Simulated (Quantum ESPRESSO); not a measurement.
## Electric field gradients in RbSc(WO4)2

```xyz
12
Lattice="5.9365 0.0000 0.0000 -2.9682 5.1411 0.0000 0.0000 0.0000 7.8401" Properties=species:S:1:pos:R:3 pbc="T T T"
Rb     0.0000     0.0000     0.0000
Sc     0.0000     0.0000     3.9200
W      0.0000     3.4274     2.1005
W      2.9682     1.7137     5.7396
O     -1.5068     4.2974     2.6597
O      4.4750     0.8438     5.1804
O      0.0000     1.6875     2.6597
O      2.9682     3.4536     5.1804
O      1.5068     4.2974     2.6597
O      1.4614     0.8438     5.1804
O      0.0000     3.4274     0.3254
O      2.9682     1.7137     7.5146
```
Geometry: a computed entry of the Materials Project; it was not checked against measured cells. It is RbSc(WO4)2 in P-3m1; whether this form has been observed was not checked. Stability against distortions was not tested. Forces on the atoms reach 1.12 eV/Å at this level. The run has no spin polarisation.

Computed: field gradients by a PBE PAW density (pw.x of a modified build of Quantum ESPRESSO, JTH datasets) with the all-electron reconstruction of Petrilli and co-workers, 22.5 Ha, k-mesh 5×5×3 through Γ.

```tsv
site	site symmetry	Vzz (10²¹ V/m²)	η_Q	∣C_Q∣ (MHz)
Rb (atom 1)	-3m	-2.93	0.00	19.6 (⁸⁵Rb)
Sc (atom 2)	-3m	-0.82	0.00	4.35 (⁴⁵Sc)
W (atoms 3, 4)	3m	7.17	0.00	–
O1 (atoms 5, 6, 7, 8, 9, 10)	m	2.91	0.37	1.80 (¹⁷O)
O2 (atoms 11, 12)	3m	0.42	0.00	0.26 (¹⁷O)
```

Quadrupole moments taken as inputs (sizes, barn, from the tables of PySCF and pymatgen): ⁸⁵Rb 0.276, ⁴⁵Sc 0.22, ¹⁷O 0.0256.

Convention: |Vzz| is the largest principal value, η_Q = (Vxx − Vyy)/Vzz, |C_Q| = |eQVzz/h|. Cores are frozen. Against all-electron runs on small test molecules, this scheme's |Vzz| missed by −11 % on Sc, −2 to +6 % on O. Rb, W had no test against all-electron runs. Spin–orbit coupling is left out, a limit on W.
